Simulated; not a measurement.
DFT, PBE, plane waves, the program's default PAW files: unreconstructed Ge(100) slab of 4 layers, 1x1, S adatom, atoms displaced (Ge4S), unrelaxed, 5 atoms. Basis and mesh were picked for this test and aren't claimed converged.

```yaml
cell: 4.00, 4.00, 25.84 Å; 90, 90, 90°
distance_to_the_nearest_atom: 1.98 to 2.41 Å
task: single point
k mesh: 6×6×1
hamiltonian.xc: pbe
kind_of_files: paw
scf.occupations.method: fermi_dirac
scf.occupations.width: 0.2 eV
output.forces: true
binding of workers (--pin): off
k-point pools (--kpoint-pools): 1
memory maximum (--max-ram): 8GiB
accuracy: medium (default)
basis.precision: auto (default)
basis.xc_grid: 2 (default)
scf.eigensolver.kind: auto (default)
scf.convergence.dr2_threshold: 1e-07 (default)
scf.lower_state_search: light (default)
k-points after symmetry: 20
bands_at_the_start: 40
electrons: 62
plane waves at Γ: 8087
cutoff (eV): 420
FFT grid: 27×27×180
symmetry_operations: 1
```

Settings of this run: scf.mixing.algorithm = broyden, scf.mixing.preconditioner = kerker, scf.algorithm = auto; 4 threads.

```tsv
iteration	dr2 (eV)	Hψ
1	3.56e-2	3474
2	1.37e-2	1539
3	2.29e-3	1433
4	9.06e-4	1428
5	3.47e-4	873
6	1.87e-4	807
7	9.27e-5	892
8	3.81e-5	1493
9	2.08e-5	890
10	1.03e-5	922
11	6.44e-6	996
12	3.56e-6	987
13	2.48e-6	1016
14	1.26e-6	998
15	9.31e-7	990
16	6.51e-7	1011
17	4.74e-7	984
18	4.08e-7	926
19	3.59e-7	883
20	3.08e-7	897
21	1.92e-7	880
22	1.02e-7	892
23	5.14e-8	2162
```

It converged after 23 SCF iterations (all cycles of the run, searches included).

### Question
Which change of one setting makes this cycle converge in far fewer steps?

### Answer
Several could match; the one computed here: scf.mixing.preconditioner = auto (default) (8 SCF iterations (all cycles of the run, searches included)) or scf.mixing.preconditioner = none (9 SCF iterations (all cycles of the run, searches included)) or scf.mixing.q_tf = 0.5 1/Å (11 SCF iterations (all cycles of the run, searches included)), all else kept. The other changes of this size gave: scf.mixing.q_tf = 1.5 1/Å (19); scf.mixing.algorithm = auto (default) (24). With more settings changed, the fewest of all runs of this system: scf.mixing.algorithm = auto (default), scf.mixing.preconditioner = auto (default), scf.algorithm = direct_min (6). The first change moves the result by: energy under 0.001 meV/atom, forces (largest component) 0.025 meV/Å. Counts are of single runs.

Keys are those of the program.
